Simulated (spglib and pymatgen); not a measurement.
```cif
data_F2Pr2S2
_chemical_formula_sum 'Pr2 S2 F2'
_space_group_name_H-M_alt 'P4/nmm :1'
_space_group_IT_number 129
_space_group_name_Hall 'P 4ab 2ab -1ab'
_cell_length_a 3.98127
_cell_length_b 3.98127
_cell_length_c 6.96191
_cell_angle_alpha 90.000
_cell_angle_beta 90.000
_cell_angle_gamma 90.000
loop_
_space_group_symop_operation_xyz
  'x, y, z'
  '-y+1/2, x+1/2, z'
  '-x, -y, z'
  'y+1/2, -x+1/2, z'
  'x+1/2, -y+1/2, -z'
  '-y, -x, -z'
  '-x+1/2, y+1/2, -z'
  'y, x, -z'
  '-x+1/2, -y+1/2, -z'
  'y, -x, -z'
  'x+1/2, y+1/2, -z'
  '-y, x, -z'
  '-x, y, z'
  'y+1/2, x+1/2, z'
  'x, -y, z'
  '-y+1/2, -x+1/2, z'
loop_
_atom_site_label
_atom_site_type_symbol
_atom_site_symmetry_multiplicity
_atom_site_Wyckoff_symbol
_atom_site_fract_x
_atom_site_fract_y
_atom_site_fract_z
_atom_site_occupancy
Pr1 Pr 2 c 0.50000 0.00000 0.22853 1
S1 S 2 c 0.00000 0.50000 0.35072 1
F1 F 2 a 0.00000 0.00000 0.00000 1
```

Task: Do the factor-group analysis of the Γ-point phonons.

Result: Point group 4/mmm, 6 atoms in the primitive cell, 18 modes. Γ = 2A1g + B1g + 3Eg + 3A2u + 3Eu. Acoustic: A2u + Eu. IR active: 2A2u + 2Eu. Raman active: 2A1g + B1g + 3Eg. Silent: none. (Labels as in phonopy's character tables, standard setting.)

The structure is the DFT-relaxed one (GGA, GGA+U or r2SCAN) of Materials Project entry mp-3992. Analysis: spglib and pymatgen, 0.01 Å.
